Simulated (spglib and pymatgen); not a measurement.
```yaml
crystal:
  lattice:
    - [5.82611, 0.00000, 0.00000]
    - [0.00000, 5.82611, 0.00000]
    - [0.00000, 0.00000, 3.15203]
  atoms:
    - { symbol: Mn, position: [0.50000, 0.50000, 0.00000] }
    - { symbol: Mn, position: [0.00000, 0.00000, 0.00000] }
    - { symbol: B, position: [0.11146, 0.61146, 0.00000] }
    - { symbol: B, position: [0.88854, 0.38854, 0.00000] }
    - { symbol: B, position: [0.38854, 0.11146, 0.00000] }
    - { symbol: B, position: [0.61146, 0.88854, 0.00000] }
    - { symbol: Mo, position: [0.67772, 0.17772, 0.50000] }
    - { symbol: Mo, position: [0.32228, 0.82228, 0.50000] }
    - { symbol: Mo, position: [0.82228, 0.67772, 0.50000] }
    - { symbol: Mo, position: [0.17772, 0.32228, 0.50000] }
```

Give the reciprocal lattice vectors (with 2π) and the volume of the Brillouin zone.

rows in 1/Å:
```
1.0785  0.0000  0.0000
0.0000  1.0785  0.0000
0.0000  0.0000  1.9934
```

Zone volume 2.318 Å⁻³.

Reduce the Γ-centred 8×8×14 Monkhorst–Pack mesh by symmetry and time reversal: how many points are left?

120 of 896.

Structure: Materials Project mp-1092278, relaxed with DFT. Worked out with spglib and pymatgen to 0.01 Å.
